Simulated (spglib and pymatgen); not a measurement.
Space group I4/mcm (No. 140); a = b = 8.4250 Å, c = 13.4734 Å, α = β = γ = 90.00°

```json
[
 {"atom": "In", "site": "4c", "symmetry": "4/m..", "x": "0.0000", "y": "0.0000", "z": "0.0000"},
 {"atom": "In", "site": "16l", "symmetry": "..m", "x": "0.1462", "y": "0.3538", "z": "0.1658"},
 {"atom": "Bi", "site": "4a", "symmetry": "422", "x": "0.0000", "y": "0.0000", "z": "0.2500"},
 {"atom": "Bi", "site": "8h", "symmetry": "m.2m", "x": "0.3508", "y": "0.1492", "z": "0.0000"}
]
```

**Question.** Do the factor-group analysis of the Γ-point phonons.

**Answer.** Point group 4/mmm, 16 atoms in the primitive cell, 48 modes. Γ = 3A1g + 3A2g + 2B1g + 3B2g + 5Eg + 2A1u + 5A2u + 3B1u + B2u + 8Eu. Acoustic: A2u + Eu. IR active: 4A2u + 7Eu. Raman active: 3A1g + 2B1g + 3B2g + 5Eg. Silent: 3A2g + 2A1u + 3B1u + B2u. (Labels as in phonopy's character tables, standard setting.)

**Question.** Which tensor components does the point group allow?

**Answer.** 
```
Item                                                                                    Value
------------------------  -------------------------------------------------------------------
Point group                                                                             4/mmm
Centre of inversion                                                                       yes
Chiral (Sohncke) group                                                                     no
Spontaneous polarisation                                                            forbidden
Dielectric tensor                                       2 independent; non-zero ε11, ε22, ε33
Piezoelectric tensor                                                                 all zero
Elastic tensor            6 independent; non-zero C11, C12, C13, C22, C23, C33, C44, C55, C66
```

(Cartesian frame: a along x, b in the xy plane; Voigt indices.)

Structure: Materials Project mp-23180, relaxed with DFT. Analysis: spglib and pymatgen, 0.01 Å.
